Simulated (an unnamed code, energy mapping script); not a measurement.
**Spin model of FeCl from collinear orders**

How strongly do the moments of FeCl couple under B3LYP? The plan is to run several orders and fit a Heisenberg model.

Calculated with the unnamed code; B3LYP; plane waves, collinear spin, no spin–orbit coupling.

Most raw output is cut from this account.

## Step 1: Starting point

Symmetry: F-43m, No. 216, cubic system. Conventional cell: a = 5.646 Å, b = 5.646 Å, c = 5.646 Å, α = 90.00°, β = 90.00°, γ = 90.00°. Fe has 4 Cl at 2.44 Å nearest. Nearest to Cl lie 4 Fe at 2.44 Å. invented: CuI (F-43m) with Cl for I, Fe for Cu. Farther neighbours and most contacts between anions are not listed.

This cell was built for the study (invented: CuI (F-43m) with Cl for I, Fe for Cu), not taken from an experiment; the compound need not form in this structure.

The cell was relaxed beforehand in the unnamed code under PBE with U = 3.6 eV on Fe d, ortho-atomic projectors, from parallel moments.

Exact exchange localises the open shell without a U to choose, and it is dear.

## Step 2: Run 1 (parallel; cell A, 4 atoms)

Each cell gets its own parallel run on the same mesh, so that most of the mesh error cancels in the differences.

input.yaml

```yaml
crystal:
  lattice:
    - [0.0, -2.823238347, -2.823238347]
    - [0.0, 2.823238347, -2.823238347]
    - [5.646476694, 0.0, 0.0]
  atoms:
    - { symbol: Fe, position: [0.0, 0.5, 0.75], spin: 4.0 }
    - { symbol: Fe, position: [0.5, 0.0, 0.25], spin: 4.0 }
    - { symbol: Cl, position: [0.5, 0.5, 0.5] }
    - { symbol: Cl, position: [0.0, 0.0, 0.0] }
magnetization:
  spin_polarized: true
kpoints:
  mp_grid: { grid: [6, 6, 4] }
hamiltonian:
  xc: b3lyp
scf:
  occupations: { method: fermi_dirac, width: 0.05 }
output:
  eigenvalues: true
```

Launch:

```sh
dft run input.yaml --threads 4 --pin off --max-ram 8192MiB --backend cpu --events-out ev --progress --plain --runs-dir out
```

Run time: 1.9 min. Hardware: 4 threads of Arm Neoverse V1, shared host; peak memory 2.7 GiB.

Spin moment in the sphere by atom:

```
atom  spin moment in the sphere (μB)
 Fe1                            2.72
 Fe2                            2.72
 Cl3                            0.05
 Cl4                            0.05
```

The run ends ferromagnetic.

## Step 3: Order 2: compensated +−, cell A of 4 atoms

This order reverses 8 of the 12 neighbours at 3.99 Å and 0 of the 6 neighbours at 5.65 Å, counted for an average magnetic atom.

input.yaml, as its differences from that of step 2:

```diff
@@ -7,3 +7,3 @@
     - { symbol: Fe, position: [0.0, 0.5, 0.75], spin: 4.0 }
-    - { symbol: Fe, position: [0.5, 0.0, 0.25], spin: 4.0 }
+    - { symbol: Fe, position: [0.5, 0.0, 0.25], spin: -4.0 }
     - { symbol: Cl, position: [0.5, 0.5, 0.5] }
```

Wall time 99 s (4 threads); peak memory 2.7 GiB; 6.2 min of CPU time.

Spin moment in the sphere by atom:

```
atom  spin moment in the sphere (μB)
 Fe1                            2.68
 Fe2                           -2.68
 Cl3                            0.00
 Cl4                            0.00
```

The run ends antiferromagnetic, 30.56 meV a magnetic atom below the parallel order of its cell.

## Step 4: Order 3: parallel, cell B of 4 atoms

A new cell needs its own zero of energy.

This run holds the same structure in another cell (c 5.646 → 6.915 Å, α 90.0 → 73.2°, β 90.0 → 73.2°, γ 90.0 → 60.0°).

input.yaml, the sections that differ from step 3:

```yaml
crystal:
  lattice:
    - [0.0, -2.823238347, -2.823238347]
    - [-2.823238347, 0.0, -2.823238347]
    - [2.823238347, 2.823238347, -5.646476694]
  atoms:
    - { symbol: Fe, position: [0.125, 0.125, 0.625], spin: 4.0 }
    - { symbol: Fe, position: [0.625, 0.625, 0.125], spin: 4.0 }
    - { symbol: Cl, position: [0.5, 0.5, 0.5] }
    - { symbol: Cl, position: [0.0, 0.0, 0.0] }
kpoints:
  mp_grid: { grid: [7, 7, 7] }
# magnetization, hamiltonian, scf, output: as in step 3
```

Run time: 4.5 min. Hardware: 4 threads; peak memory 4.9 GiB; 17 min of CPU time.

The run ends ferromagnetic. For each magnetic atom its energy differs from the parallel run of the first cell by -0.03 meV, an error that one common reference would have brought in.

## Step 5: Compensated +− start in cell B (4 atoms)

This order reverses 6 of the 12 neighbours at 3.99 Å and 6 of the 6 neighbours at 5.65 Å, counted for an average magnetic atom.

input.yaml, as its differences from that of step 4:

```diff
@@ -7,3 +7,3 @@
     - { symbol: Fe, position: [0.125, 0.125, 0.625], spin: 4.0 }
-    - { symbol: Fe, position: [0.625, 0.625, 0.125], spin: 4.0 }
+    - { symbol: Fe, position: [0.625, 0.625, 0.125], spin: -4.0 }
     - { symbol: Cl, position: [0.5, 0.5, 0.5] }
```

It took 3 min on 4 threads; peak memory 4.9 GiB; 11 min of CPU time.

The run ends antiferromagnetic, 24.95 meV a magnetic atom below the parallel order of its cell.

## Step 6: Mapping onto a Heisenberg model

Each energy difference is a sum of couplings weighted by the pairs that the order reverses. A few near shells are fitted to the differences by least squares. Energies are those extrapolated to zero occupation width, not the free energies F.

The orders that converged (zero: parallel moments in the same cell):

```
                   order  atoms  energy (meV a magnetic atom)  moments (μB)  moments kept as typed  opposed neighbours at 3.99, 5.65 Å
      parallel in cell A      4                          0.00          2.72                    yes                                0, 0
compensated +− in cell A      4                        -30.56          2.68                    yes                                8, 0
      parallel in cell B      4                          0.00          2.72                    yes                                0, 0
compensated +− in cell B      4                        -24.95          2.69                    yes                                6, 6
```

The Heisenberg fit (each pair counts twice, positive J is ferromagnetic):

```
 pair  distance (Å)  neighbours  J (meV)
Fe–Fe          3.99          12    -1.91
Fe–Fe          5.65           6   -0.169
```

These orders cannot tell some unfitted shells from fitted ones: the value at 3.99 Å holds J(3.99) + 2 J(6.92); other unfitted shells add to the values wholly or in part. No temperature is drawn.

## Step 7: Against another level

The first set of orders, under PBE+U (4.5 eV), took 2.3 min of CPU time summed over its finished orders (seed run apart), these 42 min.

```
        quantity  this set  first set
J at 3.99 Å, meV     -1.91      -1.50
J at 5.65 Å, meV    -0.169    -0.0904
```

The coupling that led in the first set goes from -1.50 to -1.91 meV.

## Step 8: What came out

- lowest order tried: compensated +− in cell A
- largest fitted value (a combination of shells), Fe–Fe at 3.99 Å: -1.91 meV

**Reading.** Of the orders tried, FeCl prefers the order “compensated +− in cell A” under B3LYP, with 8 of 12 neighbours at 3.99 Å and 0 of 6 neighbours at 5.65 Å opposed. Orders that were not tried, spirals among them, may lie lower. The coupling at 3.99 Å is 1.3 times that of the first set, at 18 times the CPU time. The largest fitted value is -1.9 meV, at 3.99 Å. It is a combination of shells that these orders cannot split, so neither its size nor its sign can be laid on that pair alone. The orders also reverse pairs at 6.92 Å, which are not fitted, so the fitted values hold their part too. No fitted order reverses the pairs at 7.99 Å, so their coupling is unknown and is set to zero in the model. 2 energy differences fix 2 couplings with none to spare, so the fit tests nothing. In the fitted orders moments change by up to 1.3 % against the parallel run of the same cell, so their size stays put. With a near shell that the orders cannot separate, no temperature is given. Functionals with LYP correlation are less well tested in this program for solids.

[Logs and program files are shortened in this print: banners, set-up blocks, solver, clock and traceback lines can be left out without a mark of their own.]

[Logs are printed without paths, hosts, clocks, repeated set-up lines and the standing remarks that a program may print on its own settings, such as how far it seeks lower states.]

[Hosts, paths, dates, database ids (printed as entryN), source tags and the programs' standing remarks are cut or masked in the printed files.]

[Where a cell is said to come from a database of computed structures, the database is the Materials Project.]
